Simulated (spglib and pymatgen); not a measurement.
## Yb(AlGe)2 in P-3m1

```cif
data_Al2Ge2Yb
_chemical_formula_sum 'Yb1 Al2 Ge2'
_space_group_name_H-M_alt 'P-3m1'
_space_group_IT_number 164
_space_group_name_Hall '-P 3 2"'
_cell_length_a 4.18608
_cell_length_b 4.18608
_cell_length_c 7.07103
_cell_angle_alpha 90.000
_cell_angle_beta 90.000
_cell_angle_gamma 120.000
loop_
_atom_site_label
_atom_site_type_symbol
_atom_site_symmetry_multiplicity
_atom_site_Wyckoff_symbol
_atom_site_fract_x
_atom_site_fract_y
_atom_site_fract_z
_atom_site_occupancy
Yb1 Yb 1 a 0.00000 0.00000 0.00000 1
Al1 Al 2 d 0.66667 0.33333 0.37033 1
Ge1 Ge 2 d 0.33333 0.66667 0.25397 1
```

Task: Decompose the zone-centre vibrations into irreducible representations and say which are IR or Raman active.

Result: Point group -3m, 5 atoms in the primitive cell, 15 modes. Γ = 2A1g + 2Eg + 3A2u + 3Eu. Acoustic: A2u + Eu. IR active: 2A2u + 2Eu. Raman active: 2A1g + 2Eg. Silent: none. (Labels as in phonopy's character tables, standard setting.)

Structure: Materials Project mp-4041, relaxed with DFT. (spglib and pymatgen; tolerance 0.01 Å.)
